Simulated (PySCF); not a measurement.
Gas-phase reaction: 3 H2CSiH2 + C3H6 (cyclic) = 3 (CH3)2Si

Method: PySCF energies plus ideal-gas RRHO corrections (1 bar). † marks an energy on the PBE0/def2-TZVP geometry and frequencies; other levels use their own. CCSD(T) freezes the core. 6-31G* has spherical d functions here. All species are closed-shell singlets. B3LYP is the form with VWN-RPA correlation. No R ln 2 is added for the mirror-image form of (CH3)2Si. H2CSiH2, (CH3)2Si: computed as isolated molecules; such fragments, hydroxides, amides, oligomers or adducts are transient or little studied in the gas. CCSD(T) isn't extrapolated to the basis-set limit; its ΔH°(298 K) is -171.8 kJ in def2-SVP and -192.6 kJ in def2-TZVPP. The harmonic model lacks anharmonicity and excited electronic states, which grow with temperature; levels with a mode under 35 cm⁻¹ are left out. Internal rotation in (CH3)2Si is treated as a harmonic vibration of one conformer, which makes the entropy rough.

| level | ΔE electronic, kJ | ΔH°(298 K), kJ | ΔS°(298 K), J/K | ΔG°(1400 K), kJ |
|---|---|---|---|---|
| B3LYP/6-31G* | -237 | -201 | -74 | -106 |
| B3LYP/def2-TZVP† | -211 | -178 | -81 | -77 |
| CCSD(T)/def2-TZVPP† | -225 | -193 | -81 | -92 |
| HF/6-31G* | -288 | -253 | -59 | -182 |
| M06-2X/def2-TZVP† | -252 | -220 | -81 | -119 |
| PBE/def2-SVP | -207 | -174 | -83 | -70 |
| PBE0/def2-SVP† | -232 | -199 | -81 | -98 |
ΔH° is lowest at HF/6-31G* and highest at PBE/def2-SVP. No reference value is set beside these.
